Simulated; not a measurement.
# Preparing K3PO3F2 (Fmm2) as a host crystal, part 2 of 4

Before any defect goes in: K3PO3F2 (Fmm2) at rest, and how it screens a charge.

Plane-wave PAW DFT, PBEsol; relaxation of the host's cell and atoms; PAW set soft_1 (the session's first sound run).

So far: Starting point; Host cell relaxation. The relaxed cell has a, b, c = 10.427, 11.086, 10.037 Å (conventional setting).

## Step 3: Dielectric tensors of the host

The response to a uniform electric field gives the electronic dielectric tensor.

This step: plane-wave PAW DFPT, PBEsol; dielectric tensors, Born charges and zone-centre modes of the host; PAW set soft_1.

eps/input.yaml reads:

```yaml
crystal:
  lattice:
    - [0.0, 5.5428582706, 5.0185185829]
    - [5.2134642209, 0.0, 5.0185185829]
    - [5.2134642209, 5.5428582706, 0.0]
  atoms:
    - { symbol: K, position: [0.8130775145, 0.8130775145, 0.1869224855] }
    - { symbol: K, position: [0.1790842647, 0.1790842647, 0.8209157353] }
    - { symbol: K, position: [0.3140650596, 0.7053707367, 0.6859349404] }
    - { symbol: K, position: [0.7053707367, 0.3140650596, 0.2946292633] }
    - { symbol: K, position: [0.2470380328, 0.2470380328, 0.2529619672] }
    - { symbol: K, position: [0.7470380328, 0.7470380328, 0.7529619672] }
    - { symbol: P, position: [0.2539660678, 0.7643801518, 0.2356198482] }
    - { symbol: P, position: [0.7643801518, 0.2539660678, 0.7460339322] }
    - { symbol: O, position: [0.7711348875, 0.4572922746, 0.5427077254] }
    - { symbol: O, position: [0.0477490439, 0.9501193834, 0.2933264369] }
    - { symbol: O, position: [0.2911948642, 0.7066735631, 0.0498806166] }
    - { symbol: O, position: [0.4572922746, 0.7711348875, 0.2288651125] }
    - { symbol: O, position: [0.9501193834, 0.0477490439, 0.7088051358] }
    - { symbol: O, position: [0.7066735631, 0.2911948642, 0.9522509561] }
    - { symbol: F, position: [0.0195336507, 0.4944182542, 0.9804663493] }
    - { symbol: F, position: [0.4944182542, 0.0195336507, 0.5055817458] }
    - { symbol: F, position: [0.5437943094, 0.1940679084, 0.8059320916] }
    - { symbol: F, position: [0.1940679084, 0.5437943094, 0.4562056906] }
basis:
  ecutwfc: 420
hamiltonian:
  xc: pbesol
  pseudopotentials: { kind: paw, paw: { folder: soft_1 }, xc_functional: pbe }
kpoints:
  mp_grid: { grid: [4, 4, 4] }
scf:
  occupations: { method: fixed }
  max_iter: 100
phonons:
  method: dfpt
  dielectric: true
  rigid_motions: translations
```

Launch:

```sh
> dft run input.yaml --threads 4 --pin off --max-ram 7536MiB --backend cpu --events-out ev --progress --plain --runs-dir out
```

Numbers of over 12 decimals in the logs are rounded to 6 here.

Output:

```text
[...]
Crystal: 18 atoms, lattice volume = 290.045 Å³
Basis set: ecut = 420 eV, 5663 PW (Γ), exchange–correlation on 108×108×108 points (8 copies of the dense FFT grid, shifted against one another)
Bands: 82, of which v1, the nominal top of the filled ones, is band 64 counted from 1 (63 counted from 0)
Symmetry: 4 space group operations
k-points: 36 of 64 (irreducible under 1 space group operation, time reversal used)
[...]
SCF iter   1: F=—  HF=-17185.195182 eV  |F-HF|=—  |Δ(HF+E_count)|=         —  Δρ=1.67e-1  dr2=8.80e1  ethr=3.10e-3  ⟨swp⟩=6.2  Hψ=12359  notcnv=0  defer=554
[...]
SCF iter  15: F=-17161.663755 eV  HF=-17161.663755 eV  |F-HF|=2.91e-11  |Δ(HF+E_count)|=  7.64e-11  Δρ=1.83e-7  dr2=6.87e-11  ethr=1.00e-12  ⟨swp⟩=25.4  Hψ=27763  notcnv=0
SCF 1 converged in 15 iterations: F = -17161.663755 eV  dr2 = 6.87e-11
[...]
NSCF: frozen V_eff on 3 k-points
DFPT response loops at Γ: preconditioner auto → none (the input reference at scf.mixing.eps_inf says where Resta's filter doesn't serve); β = 0.50; Broyden in place of MSR1
SCF converged after 15 iterations
Free energy (F): -17161.663755 eV
[...]
Internal energy: -17161.663755 eV  (E = F + TS)
E sigma→0 (E₀):  -17161.663755 eV
Fermi energy:    3.488563 eV
[...]
--- Band table (eV; the first three rows and the last of 36) ---
[...]
[... further k-points left out ...]
--- Phonons (Γ-DFPT): 27 representative perturbations + reference, on 36 of 64 k-points (Σ response iterations 111) ---
  k mesh reduced under 1 symmetry operation, with k and −k counted as one. Each operation leaves every solved perturbation unchanged. A smaller set is not considered because the run solves the response to a homogeneous field
  ASR residual: 2.079e-4 → 0.000e0 eV/Å²; symmetrization residual: 1.061e-5 eV/Å²
  ASR residual per site (eV/Å²): 1.89e-5 4.66e-5 2.99e-5 2.99e-5 3.41e-5 3.41e-5 5.13e-5 5.13e-5 1.50e-4 4.24e-5 4.24e-5 1.50e-4 4.24e-5 4.24e-5 2.08e-4 2.08e-4 1.98e-4 1.98e-4
  Γ frequencies (cm⁻¹): 0.00 0.00 0.00 47.02 56.62 58.01 59.20 61.31 66.77 80.63 83.67 86.92 87.98 97.79 99.42 105.44 110.00 114.36 117.21 120.72 123.15 123.93 133.26 133.34 138.45 143.21 147.41 147.54 151.24 162.32 169.35 174.35 191.40 200.26 234.06 238.59 [...]
  ε∞ (high-frequency dielectric tensor):
        2.271961     0.000000     0.000000
        0.000000     2.279127     0.000000
        0.000000     0.000000     2.238368
  ε⁰ (static dielectric tensor: ions relaxed, cell fixed):
        8.419070    -0.000000     0.000000
       -0.000000     8.281232     0.000000
        0.000000     0.000000     7.601473
  ε⁰ − ε∞ (ionic part):
        6.147109    -0.000000     0.000000
       -0.000000     6.002104     0.000000
        0.000000     0.000000     5.363105
  softest optical mode at Γ: 47.02 cm⁻¹; the repairs (sum rule, projections) moved no ω² at Γ by more than (3.60 cm⁻¹)²
  Born effective charges Z* (e; rows j = field, columns β = displacement):
    site 0:
         1.08136    0.00000    0.00000
         0.00000    1.24815    0.00000
        -0.00000    0.00000    1.28081
    site 1:
         1.17255    0.00000    0.00000
         0.00000    1.19908    0.00000
        -0.00000    0.00000    1.16403
    site 2:
         1.22902    0.00000   -0.04429
         0.00000    1.22819    0.00000
        -0.01884    0.00000    1.16068
    site 3:
         1.22902    0.00000    0.04429
         0.00000    1.22819    0.00000
         0.01884    0.00000    1.16068
    site 4:
         1.19734   -0.01722    0.00000
        -0.00579    1.12260    0.00000
        -0.00000   -0.00000    1.25493
    site 5:
         1.19734    0.01722   -0.00000
         0.00579    1.12260    0.00000
        -0.00000   -0.00000    1.25493
    site 6:
         2.92445    0.00000    0.00000
         0.00000    2.99297    0.22125
        -0.00000    0.17777    2.65836
    site 7:
         2.92445    0.00000    0.00000
         0.00000    2.99297   -0.22125
        -0.00000   -0.17777    2.65836
    site 8:
        -1.16145    0.00000    0.00000
         0.00000   -1.64908    0.50862
        -0.00000    0.55169   -1.43611
    site 9:
        -1.75118    0.36619    0.09288
         0.41069   -1.38999   -0.11813
         0.03123   -0.07312   -1.06622
    site 10:
        -1.75118   -0.36619   -0.09288
[...]
site 11:
[...]
site 12:
[...]
site 13:
[...]
site 14:
[...]
site 15:
[...]
site 16:
[...]
site 17:
[...]
Z* charge neutrality: 7.412e-5 e pre-enforcement
  k-mesh period / interband length: 29.9 Å / 1.01 Å = 29.51 at k = (0.0000, 0.0000, 0.0000), direct gap 4.821 eV — 14 or more, which is no proof of convergence
  optical modes at Γ without the LO–TO term, one row a degenerate level:
      ω (cm⁻¹)  modes    IR ((D/Å)²/amu)
[...]
optical modes at Γ + LO–TO along q̂ = [1.0000, 0.0000, 0.0000]:
      ω (cm⁻¹)  modes    IR ((D/Å)²/amu)
[...]
optical modes at Γ + LO–TO along q̂ = [0.0000, 1.0000, 0.0000]:
      ω (cm⁻¹)  modes    IR ((D/Å)²/amu)
[...]
optical modes at Γ + LO–TO along q̂ = [0.0000, 0.0000, 1.0000]:
      ω (cm⁻¹)  modes    IR ((D/Å)²/amu)
[...]
499.52      1             3.1452
        501.12      1             0.0000
        504.32      1             2.2361
        514.58      1             0.4791
        655.21      1             5.1071
        674.59      1            15.4411
        978.18      1             1.1520
        983.67      1             3.7567
       1136.53      1            29.3195
       1146.32      1            24.1952
       1147.53      1             0.0000
       1164.27      1             9.6058
```

Elapsed: 26 min, on 4 threads of Arm Neoverse V1, shared host; peak memory 3.7 GiB.

Electronic dielectric tensor:

```
2.27 0.00 0.00
0.00 2.28 0.00
0.00 0.00 2.24
```

Static dielectric tensor:

```
8.42 0.00 0.00
0.00 8.28 0.00
0.00 0.00 7.60
```

The principal values of the electronic dielectric tensor are 2.24, 2.27 and 2.28. The principal values of the static dielectric tensor are 7.60, 8.28 and 8.42.

## Step 4: Primitive cell on a dense mesh

A dense mesh gives the host's converged energy, against which the supercell's sampling is tested.

This step: plane-wave PAW DFT, PBEsol; single point of the host's primitive cell on a dense mesh; PAW set soft_1.

dense/input.yaml, as its differences from eps/input.yaml of step 3:

```diff
@@ -26,2 +26,3 @@
   ecutwfc: 420
+  xc_grid: 2
 hamiltonian:
@@ -30,9 +31,5 @@
 kpoints:
-  mp_grid: { grid: [4, 4, 4] }
+  mp_grid: { grid: [5, 5, 5] }
 scf:
-  occupations: { method: fixed }
-  max_iter: 100
-phonons:
-  method: dfpt
-  dielectric: true
-  rigid_motions: translations
+  occupations: { method: fermi_dirac, width: 0.01 }
+  max_iter: 80
```

Output:

```text
[...]
Crystal: 18 atoms, lattice volume = 290.045 Å³
Basis set: ecut = 420 eV, 5663 PW (Γ), exchange–correlation on 100×100×108 points (8 copies of the dense FFT grid, shifted against one another)
Bands: 82, of which v1, the nominal top of the filled ones, is band 64 counted from 1 (63 counted from 0)
Symmetry: 4 space group operations
[...]
k-points: 27 of 125 (time reversal used)
[...]
SCF iter   1: F=—  HF=-17185.193462 eV  |F-HF|=—  |Δ(HF+E_count)|=         —  Δρ=1.67e-1  dr2=8.81e1  ethr=3.10e-3  ⟨swp⟩=9.8  Hψ=12535  notcnv=0  defer=87
[...]
SCF iter  10: F=-17161.663803 eV  HF=-17161.663803 eV  |F-HF|=8.51e-8  |Δ(HF+E_count)|=   7.73e-7  Δρ=7.36e-6  dr2=1.44e-7  ethr=2.27e-10  ⟨swp⟩=4.0  Hψ=5011  notcnv=0
SCF 1 converged in 10 iterations: F = -17161.663803 eV  dr2 = 1.44e-7
[...]
SCF converged after 10 iterations
Free energy (F): -17161.663803 eV
[...]
Internal energy: -17161.663803 eV  (E = F + TS)
E sigma→0 (E₀):  -17161.663803 eV
Fermi energy:    5.863459 eV
[...]
```

Elapsed: 24 s, on 4 threads; peak memory 0.99 GiB.

## Step 5: Self-consistent run

This step: plane-wave PAW DFT, PBEsol; single point of the defect-free supercell, a test of its k-points; PAW set soft_1.

System of this step: K3PO3F2 (Fmm2). The cell holds 72 atoms: 24 K, 8 P, 24 O and 16 F. Cell: a = 10.427 Å, b = 11.086 Å, c = 10.037 Å, α = 90.0°, β = 90.0°, γ = 90.0°.

pristine.sampling/input.yaml reads:

```yaml
crystal:
  lattice:
    - [10.4269284419, 0.0, 0.0]
    - [0.0, -11.0857165413, 0.0]
    - [0.0, 0.0, -10.0370371658]
  atoms:
    - { symbol: K, position: [0.0, 0.0, 0.1869224855] }
    - { symbol: K, position: [0.0, 0.5, 0.6869224855] }
    - { symbol: K, position: [0.5, 0.0, 0.6869224855] }
    - { symbol: K, position: [0.5, 0.5, 0.1869224855] }
    - { symbol: K, position: [0.0, 0.0, 0.8209157353] }
    - { symbol: K, position: [0.0, 0.5, 0.3209157353] }
    - { symbol: K, position: [0.5, 0.0, 0.3209157353] }
    - { symbol: K, position: [0.5, 0.5, 0.8209157353] }
    - { symbol: K, position: [0.1956528386, 0.0, 0.4902821018] }
    - { symbol: K, position: [0.1956528386, 0.5, 0.9902821018] }
    - { symbol: K, position: [0.6956528386, 0.0, 0.9902821018] }
    - { symbol: K, position: [0.6956528386, 0.5, 0.4902821018] }
    - { symbol: K, position: [0.3043471614, 0.0, 0.9902821018] }
    - { symbol: K, position: [0.3043471614, 0.5, 0.4902821018] }
    - { symbol: K, position: [0.8043471614, 0.0, 0.4902821018] }
    - { symbol: K, position: [0.8043471614, 0.5, 0.9902821018] }
    - { symbol: K, position: [0.25, 0.25, 0.2529619672] }
    - { symbol: K, position: [0.25, 0.75, 0.7529619672] }
    - { symbol: K, position: [0.75, 0.25, 0.7529619672] }
    - { symbol: K, position: [0.75, 0.75, 0.2529619672] }
    - { symbol: K, position: [0.25, 0.25, 0.7529619672] }
    - { symbol: K, position: [0.25, 0.75, 0.2529619672] }
    - { symbol: K, position: [0.75, 0.25, 0.2529619672] }
    - { symbol: K, position: [0.75, 0.75, 0.7529619672] }
    - { symbol: P, position: [0.0, 0.255207042, 0.4908268902] }
    - { symbol: P, position: [0.0, 0.755207042, 0.9908268902] }
    - { symbol: P, position: [0.5, 0.255207042, 0.9908268902] }
    - { symbol: P, position: [0.5, 0.755207042, 0.4908268902] }
    - { symbol: P, position: [0.0, 0.244792958, 0.9908268902] }
    - { symbol: P, position: [0.0, 0.744792958, 0.4908268902] }
    - { symbol: P, position: [0.5, 0.244792958, 0.4908268902] }
    - { symbol: P, position: [0.5, 0.744792958, 0.9908268902] }
    - { symbol: O, position: [0.0, 0.3430786936, 0.8857864189] }
    - { symbol: O, position: [0.0, 0.8430786936, 0.3857864189] }
    - { symbol: O, position: [0.5, 0.3430786936, 0.3857864189] }
    - { symbol: O, position: [0.5, 0.8430786936, 0.8857864189] }
    - { symbol: O, position: [0.1217229102, 0.3294622596, 0.5010657864] }
    - { symbol: O, position: [0.1217229102, 0.8294622596, 0.0010657864] }
    - { symbol: O, position: [0.6217229102, 0.3294622596, 0.0010657864] }
    - { symbol: O, position: [0.6217229102, 0.8294622596, 0.5010657864] }
    - { symbol: O, position: [0.3782770898, 0.3294622596, 0.0010657864] }
    - { symbol: O, position: [0.3782770898, 0.8294622596, 0.5010657864] }
    - { symbol: O, position: [0.8782770898, 0.3294622596, 0.5010657864] }
    - { symbol: O, position: [0.8782770898, 0.8294622596, 0.0010657864] }
    - { symbol: O, position: [0.0, 0.1569213064, 0.3857864189] }
    - { symbol: O, position: [0.0, 0.6569213064, 0.8857864189] }
    - { symbol: O, position: [0.5, 0.1569213064, 0.8857864189] }
    - { symbol: O, position: [0.5, 0.6569213064, 0.3857864189] }
    - { symbol: O, position: [0.3782770898, 0.1705377404, 0.5010657864] }
    - { symbol: O, position: [0.3782770898, 0.6705377404, 0.0010657864] }
    - { symbol: O, position: [0.8782770898, 0.1705377404, 0.0010657864] }
    - { symbol: O, position: [0.8782770898, 0.6705377404, 0.5010657864] }
    - { symbol: O, position: [0.1217229102, 0.1705377404, 0.0010657864] }
    - { symbol: O, position: [0.1217229102, 0.6705377404, 0.5010657864] }
    - { symbol: O, position: [0.6217229102, 0.1705377404, 0.5010657864] }
    - { symbol: O, position: [0.6217229102, 0.6705377404, 0.0010657864] }
    - { symbol: F, position: [0.2374423017, 0.0, 0.7430240476] }
    - { symbol: F, position: [0.2374423017, 0.5, 0.2430240476] }
    - { symbol: F, position: [0.7374423017, 0.0, 0.2430240476] }
    - { symbol: F, position: [0.7374423017, 0.5, 0.7430240476] }
    - { symbol: F, position: [0.2625576983, 0.0, 0.2430240476] }
    - { symbol: F, position: [0.2625576983, 0.5, 0.7430240476] }
    - { symbol: F, position: [0.7625576983, 0.0, 0.7430240476] }
    - { symbol: F, position: [0.7625576983, 0.5, 0.2430240476] }
    - { symbol: F, position: [0.0, 0.3251367995, 0.1310688911] }
    - { symbol: F, position: [0.0, 0.8251367995, 0.6310688911] }
    - { symbol: F, position: [0.5, 0.3251367995, 0.6310688911] }
    - { symbol: F, position: [0.5, 0.8251367995, 0.1310688911] }
    - { symbol: F, position: [0.0, 0.1748632005, 0.6310688911] }
    - { symbol: F, position: [0.0, 0.6748632005, 0.1310688911] }
    - { symbol: F, position: [0.5, 0.1748632005, 0.1310688911] }
    - { symbol: F, position: [0.5, 0.6748632005, 0.6310688911] }
basis:
  ecutwfc: 420
  xc_grid: 2
hamiltonian:
  xc: pbesol
  pseudopotentials: { kind: paw, paw: { folder: soft_1 }, xc_functional: pbe }
kpoints:
  mp_grid: { grid: [1, 1, 1], shift: [0.25, 0.25, 0.25] }
scf:
  occupations: { method: fermi_dirac, width: 0.01 }
  max_iter: 80
```

Output:

```text
[...]
Crystal: 72 atoms, lattice volume = 1160.181 Å³
Basis set: ecut = 420 eV, 22687 PW (Γ), exchange–correlation on 144×150×144 points (8 copies of the dense FFT grid, shifted against one another)
Bands: 328, of which v1, the nominal top of the filled ones, is band 256 counted from 1 (255 counted from 0)
Symmetry: 4 space group operations
k-points: 1
[...]
SCF iter   1: F=—  HF=-68740.775303 eV  |F-HF|=—  |Δ(HF+E_count)|=         —  Δρ=1.67e-1  dr2=3.53e2  ethr=3.10e-3  ⟨swp⟩=8.0  Hψ=1652  notcnv=0  defer=34
[...]
SCF iter  10: F=-68646.655748 eV  HF=-68646.655748 eV  |F-HF|=3.71e-7  |Δ(HF+E_count)|=   3.98e-6  Δρ=7.91e-6  dr2=6.82e-7  ethr=1.95e-10  ⟨swp⟩=2.0  Hψ=884  notcnv=0
SCF 1 converged in 10 iterations: F = -68646.655748 eV  dr2 = 6.82e-7
[...]
SCF converged after 10 iterations
Free energy (F): -68646.655748 eV
[...]
Internal energy: -68646.655748 eV  (E = F + TS)
E sigma→0 (E₀):  -68646.655748 eV
Fermi energy:    6.058674 eV
[...]
```

Elapsed: 27 s, on 4 threads; peak memory 2 GiB; 1.7 min of CPU time.

Numbers from this step:

```
energy over dense mesh : -7.42e-6 eV/atom
```

(Part 2 of 4 ends here.)

[Logs are printed without paths, hosts, clocks, repeated set-up lines and the standing remarks that a program may print on its own settings, such as how far it seeks lower states.]

[Hosts, paths, dates, database ids (printed as entryN), source tags and the programs' standing remarks are cut or masked in the printed files.]

[Runs of the host that timed out are not shown.]

[For some hosts the program warned that the k-mesh of the response run may be too coarse for force constants and the static dielectric constant; such warnings are not always shown.]
